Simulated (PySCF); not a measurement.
Gas-phase reaction: 2 SiH + SiH4 = c-Si3H6

Method: PySCF energies (xtb for GFN2) plus ideal-gas RRHO corrections (1 bar). † marks an energy on the PBE0/def2-TZVP geometry and frequencies; other levels use their own. MP2 and CCSD(T) freeze the core. Open shells (unrestricted): SiH (multiplicity 2, electronic degeneracy 4); the rest are closed-shell singlets. GFN2 has no spin-polarisation term. Spin-orbit splitting is ignored; it lowers the true energy and changes the entropy of SiH. c-Si3H6: computed as isolated molecules; such fragments, hydroxides, amides, oligomers or adducts are transient or little studied in the gas. MP2 isn't extrapolated to the basis-set limit; its ΔH°(298 K) is -487.8 kJ in def2-SVP and -523.8 kJ in def2-TZVPP. CCSD(T) isn't extrapolated to the basis-set limit; its ΔH°(298 K) is -456.5 kJ in def2-SVP and -490.3 kJ in def2-TZVPP. The harmonic model lacks anharmonicity and excited electronic states, which grow with temperature; levels with a mode under 35 cm⁻¹ are left out.

ΔH° and ΔS° at 298 K: CCSD(T)/def2-SVP† -457 kJ, -294 J/K; GFN2-xTB -382 kJ, -283 J/K; HF/def2-TZVP† -349 kJ, -294 J/K; MP2/def2-TZVPP† -524 kJ, -294 J/K; PBE0/def2-TZVP -538 kJ, -294 J/K; LDA/def2-TZVP† -637 kJ, -294 J/K.

Problem. With the heat capacities included, give log10 K (1 bar) at 500, 600, 800, 1400, 2500 K from CCSD(T)/def2-SVP†, GFN2-xTB, HF/def2-TZVP†, MP2/def2-TZVPP†, PBE0/def2-TZVP, LDA/def2-TZVP†.

Solution. 
```
T (K)  CCSD(T)/def2-SVP†  GFN2-xTB  HF/def2-TZVP†  MP2/def2-TZVPP†  PBE0/def2-TZVP  LDA/def2-TZVP†
-----  -----------------  --------  -------------  ---------------  --------------  --------------
500                 32.4      25.2           21.2             39.4            40.9            51.3
600                 24.5      18.6           15.2             30.4            31.6            40.2
800                 14.7      10.5            7.7             19.1            20.1            26.5
1400                 2.3       0.2           -1.7              4.9             5.4             9.1
2500                -4.6      -5.5           -6.9             -3.2            -2.9            -0.8
```
